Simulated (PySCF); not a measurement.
Gas-phase reaction: 2 GaH + 4 H = Ga₂H₆

Energies from PySCF, thermal terms from the rigid-rotor harmonic-oscillator model, ideal gas at 1 bar. † marks an energy on the PBE0/def2-TZVP geometry and frequencies. CCSD(T) freezes the core. Open shells (unrestricted): H (multiplicity 2); the rest are closed-shell singlets. Ga: all electrons, no relativistic terms. GaH, Ga₂H₆: computed as isolated molecules; such fragments, hydroxides, amides, oligomers or adducts are transient or little studied in the gas. CCSD(T) isn't extrapolated to the basis-set limit.

```tsv
level	ΔH°(298 K), kJ
BLYP/def2-TZVP†	___
CCSD(T)/def2-TZVPP†	___
HF/def2-TZVP†	___
M06-2X/def2-TZVP†	-1109
PBE/def2-TZVP†	-1084
PBE0/def2-QZVP†	-1108
ωB97M-V/def2-TZVP†	-1118
```

Question: Fill in the missing entries.

Answer: 
- BLYP/def2-TZVP†, ΔH°(298 K), kJ: -1042
- CCSD(T)/def2-TZVPP†, ΔH°(298 K), kJ: -1145
- HF/def2-TZVP†, ΔH°(298 K), kJ: -866
